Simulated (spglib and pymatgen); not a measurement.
An unreduced description of a crystal follows.

```
CELL_PARAMETERS angstrom
      4.12095    -4.12095     4.12095
      0.00000     4.12095     0.00000
     -4.12095     0.00000     0.00000
ATOMIC_POSITIONS crystal
  C  0.29687 0.38305 0.36238
  Er 0.79687 0.38305 0.36238
  Ru 0.29687 0.88305 0.36238
  Ru 0.29687 0.38305 0.86238
  Ru 0.79687 0.88305 0.86238
```

Question: What is the symmetry of this crystal? Give space group, standard cell and sites.

Answer: Cubic, point group m-3m, Pearson symbol cP5, anti-perovskite structure; the primitive cell holds 5 atoms. Sites, in one of the equivalent choices of origin:

Space group Pm-3m (No. 221); a = 4.121 Å, b = 4.121 Å, c = 4.121 Å, α = 90.00°, β = 90.00°, γ = 90.00°

```
atom  site  symmetry       x       y       z
----  ----  --------  ------  ------  ------
Er      1b      m-3m  0.5000  0.5000  0.5000
Ru      3d    4/mm.m  0.0000  0.0000  0.5000
C       1a      m-3m  0.0000  0.0000  0.0000
```

Coordinates from mp-1206911 of the Materials Project (computed, not measured). (spglib and pymatgen; tolerance 0.01 Å.)
